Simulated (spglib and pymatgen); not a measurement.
```cif
data_Os6Ta2
_chemical_formula_sum 'Ta2 Os6'
_space_group_name_H-M_alt 'P63/mmc'
_space_group_IT_number 194
_space_group_name_Hall '-P 6c 2c'
_cell_length_a 5.58131
_cell_length_b 5.58131
_cell_length_c 4.44575
_cell_angle_alpha 90.000
_cell_angle_beta 90.000
_cell_angle_gamma 120.000
loop_
_atom_site_label
_atom_site_type_symbol
_atom_site_symmetry_multiplicity
_atom_site_Wyckoff_symbol
_atom_site_fract_x
_atom_site_fract_y
_atom_site_fract_z
_atom_site_occupancy
Ta1 Ta 2 d 0.66667 0.33333 0.25000 1
Os1 Os 6 h 0.16539 0.33077 0.25000 1
```

Problem. Which lines does a powder of this crystal give with Cu Kα radiation (λ = 1.54184 Å)?

Solution. Simulated powder pattern, Cu Kα, λ = 1.54184 Å (kinematic, ideal powder, no thermal factors, no anomalous dispersion; the 30 strongest lines at most, above 1 %, up to 2θ = 90°):

```csv
2θ (°),d (Å),I/Imax (%),hkl
37.20,2.417,24,(2 0 -2 0)
40.58,2.223,25,(0002)
42.58,2.123,100,(2 0 -2 1)
56.22,1.636,15,(2 0 -2 2)
67.08,1.395,18,(2 2 -4 0)
75.21,1.263,20,(2 0 -2 3)
79.28,1.208,2.9,(4 0 -4 0)
81.44,1.182,21,(2 2 -4 2)
82.77,1.166,16,(4 0 -4 1)
87.84,1.111,3.1,(0004)
```

The structure is the DFT-relaxed one (GGA, GGA+U or r2SCAN) of Materials Project entry mp-1187248. (spglib and pymatgen; tolerance 0.01 Å.)
